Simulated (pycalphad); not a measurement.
Computed with pycalphad from the COST 507 light-alloy database (1999), at 1 atm. These are 1990s assessments: newer ones move some temperatures and phases. Amounts are mole fractions of atoms.

Problem. Compare equilibrium and Scheil-Gulliver solidification of Al-14.67Sn-1.73Zn (at.%).

Solution. Both start at the liquidus, 599 °C. In full equilibrium the last liquid goes at 216 °C (range 383 K), and at 202 °C the alloy holds fcc + bct (Sn). With no diffusion in the solid (Scheil-Gulliver, steps of 2 K) the liquid lasts to an invariant point at 197 °C (range 402 K), where the last 0.08 of it freezes; the solid then holds fcc 0.84, bct (Sn) 0.15, hcp (Zn) 0.01.

```tsv
last step ahead of the change, T (°C)	liquid left there	liquid composition there (at.%)	solids forming below it
599	1.00	14.7 Sn, 1.7 Zn	fcc
214	0.16	91.9 Sn, 6.6 Zn	bct (Sn) + fcc
197	0.08	85.4 Sn, 13.4 Zn	bct (Sn) + fcc + hcp (Zn)
```
Solids once formed stay as they are in this model, so peritectic reactions do not proceed; the changes are located to one step.
